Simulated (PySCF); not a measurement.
Gas-phase reaction: H3SiPH2 = PH3 + Si + H2

Method: PySCF energies (xtb for GFN2) plus ideal-gas RRHO corrections (1 bar). † marks an energy on the PBE0/def2-TZVP geometry and frequencies; other levels use their own. MP2 and CCSD(T) freeze the core. 6-31G* has spherical d functions here. Open shells (unrestricted): Si (multiplicity 3); the rest are closed-shell singlets. GFN2 has no spin-polarisation term. Spin-orbit splitting is ignored; it lowers the true energy and changes the entropy of Si. B3LYP is the form with VWN-RPA correlation. MP2 isn't extrapolated to the basis-set limit. CCSD(T) isn't extrapolated to the basis-set limit.

```csv
level,"ΔH°(298 K), kJ"
B3LYP/6-31G*,403
CCSD(T)/def2-SVP†,388
CCSD(T)/def2-TZVPP†,412
GFN2-xTB,532
HF/6-31G*,[?]
HF/def2-TZVP†,[?]
MP2/def2-TZVPP†,425
r2SCAN/def2-TZVP†,[?]
LDA/def2-TZVP†,[?]
```

Question: What belongs in the gaps?

Answer: 
- HF/6-31G*, ΔH°(298 K), kJ: 324
- HF/def2-TZVP†, ΔH°(298 K), kJ: 334
- r2SCAN/def2-TZVP†, ΔH°(298 K), kJ: 440
- LDA/def2-TZVP†, ΔH°(298 K), kJ: 502
